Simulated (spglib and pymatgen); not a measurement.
An unreduced description of a crystal follows.

```
CELL_PARAMETERS angstrom
     -8.01502     0.00000     4.74603
      8.01502    -9.34782     0.00000
     16.03005     0.00000     0.00000
ATOMIC_POSITIONS crystal
  F  0.89456 0.92642 0.03913
  F  0.95996 0.16342 0.32383
  F  0.38076 0.97122 0.64513
  F  0.45996 0.91422 0.94843
  F  0.38076 0.60642 0.67313
  F  0.95996 0.41422 0.57363
  F  0.34116 0.38022 0.38543
  F  0.88076 0.47122 0.74073
  F  0.88076 0.10642 0.07753
  F  0.26816 0.89682 0.37323
  F  0.26816 0.68082 0.83243
  F  0.76816 0.39682 0.97443
  F  0.84116 0.69742 0.22683
  F  0.89456 0.65122 0.79293
  F  0.76816 0.18082 0.73123
  F  0.39456 0.15122 0.42673
  F  0.34116 0.19742 0.89323
  F  0.84116 0.88022 0.55183
  F  0.45996 0.66342 0.44903
  F  0.39456 0.42642 0.90533
  Hg 0.92516 0.58962 0.14623
  Hg 0.92516 0.98802 0.71643
  Hg 0.35056 0.28882 0.14403
  Hg 0.85056 0.78882 0.89403
  Hg 0.42516 0.08962 0.16563
  Hg 0.42516 0.48802 0.19703
  Nb 0.36756 0.40282 0.78543
  Nb 0.36756 0.17482 0.51963
  Nb 0.86756 0.67482 0.64943
  Nb 0.86756 0.90282 0.15563
  O  0.96456 0.18122 0.54563
  O  0.83836 0.85962 0.29073
  O  0.33836 0.21802 0.61153
  O  0.46456 0.68122 0.21403
  O  0.33836 0.35962 0.66433
  O  0.83836 0.71802 0.48513
  O  0.46456 0.89642 0.18803
  O  0.96456 0.39642 0.35643
  S  0.64376 0.78882 0.29063
  S  0.14376 0.28882 0.54063
```

**Question.** Find the space group, the conventional cell and the occupied Wyckoff positions.

**Answer.** Orthorhombic, point group mm2, Pearson symbol oF160; the primitive cell holds 40 atoms. Sites, in one of the equivalent choices of origin:

Space group Fdd2 (No. 43); a = 16.030 Å, b = 18.696 Å, c = 9.492 Å, α = 90.00°, β = 90.00°, γ = 90.00°

| atom | site | symmetry | x | y | z |
|---|---|---|---|---|---|
| Nb | 16b | 1 | 0.1899 | 0.0570 | 0.7430 |
| Hg | 8a | ..2 | 0.0000 | 0.0000 | 0.2515 |
| Hg | 16b | 1 | 0.1153 | 0.0996 | 0.2142 |
| S | 8a | ..2 | 0.2500 | 0.2500 | 0.1049 |
| O | 16b | 1 | 0.1882 | 0.2854 | 0.0076 |
| O | 16b | 1 | 0.2092 | 0.1962 | 0.1945 |
| F | 16b | 1 | 0.0581 | 0.1812 | 0.4795 |
| F | 16b | 1 | 0.1756 | 0.0540 | 0.5427 |
| F | 16b | 1 | 0.0624 | 0.3127 | 0.1968 |
| F | 16b | 1 | 0.1728 | 0.1588 | 0.7364 |
| F | 16b | 1 | 0.0418 | 0.2043 | 0.0062 |

The structure is the DFT-relaxed one (GGA, GGA+U or r2SCAN) of Materials Project entry mp-541093. (spglib and pymatgen; tolerance 0.01 Å.)
